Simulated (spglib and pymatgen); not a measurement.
# BaPb2BrF5 in P4/nmm

Space group P4/nmm, origin choice 1 (No. 129); a = 6.0426 Å, b = 6.0426 Å, c = 9.8740 Å, α = 90.00°, β = 90.00°, γ = 90.00°

```json
[
 {"atom": "Ba", "site": "2a", "symmetry": "-4m2", "x": "0.0000", "y": "0.0000", "z": "0.0000"},
 {"atom": "Pb", "site": "2c", "symmetry": "4mm", "x": "0.0000", "y": "0.5000", "z": "0.3215"},
 {"atom": "Pb", "site": "2c", "symmetry": "4mm", "x": "0.5000", "y": "0.0000", "z": "0.2760"},
 {"atom": "Br", "site": "2b", "symmetry": "-4m2", "x": "0.5000", "y": "0.5000", "z": "0.5000"},
 {"atom": "F", "site": "2c", "symmetry": "4mm", "x": "0.5000", "y": "0.0000", "z": "0.0404"},
 {"atom": "F", "site": "8j", "symmetry": "..m", "x": "0.2345", "y": "0.2655", "z": "0.1881"}
]
```

Do the factor-group analysis of the Γ-point phonons.

Point group 4/mmm, 18 atoms in the primitive cell, 54 modes. Γ = 5A1g + A2g + 3B1g + 2B2g + 8Eg + A1u + 7A2u + 2B1u + B2u + 8Eu. Acoustic: A2u + Eu. IR active: 6A2u + 7Eu. Raman active: 5A1g + 3B1g + 2B2g + 8Eg. Silent: A2g + A1u + 2B1u + B2u. (Labels as in phonopy's character tables, standard setting.)

Coordinates from mp-554116 of the Materials Project (computed, not measured). Analysis: spglib and pymatgen, 0.01 Å.
